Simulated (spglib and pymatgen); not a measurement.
A powder of MnSe is cubic.

Simulated powder pattern, Ag Kα, λ = 0.560885 Å (kinematic, ideal powder, no thermal factors, no anomalous dispersion; the 18 strongest lines at most, above 1 %, up to 2θ = 30°):

```csv
2θ (°),I/Imax (%)
9.41,100
10.87,2.9
15.40,79
18.08,52
18.89,1.1
21.84,14
23.83,22
24.46,1.8
26.83,29
28.49,16
```

Task: Index the lines and give the lattice centring and cell parameters.

Result: With 1/d² = (h² + k² + l²)/a², the values of sin²θ stand in the ratios 3 : 4 : 8 : 11 : 12 : 16 : 19 : 20 : 24 : 27. Centring F, a = b = c = 5.9211 Å, α = β = γ = 90.00°. Lines: 9.41° (111), 10.87° (200), 15.40° (220), 18.08° (311), 18.89° (222), 21.84° (400), 23.83° (331), 24.46° (420), 26.83° (422), 28.49° (511)+(333). The structure behind the pattern has space group F-43m (No. 216); the lines alone need not fix it.

The structure is the DFT-relaxed one (GGA, GGA+U or r2SCAN) of Materials Project entry mp-2293. (spglib and pymatgen; tolerance 0.01 Å.)
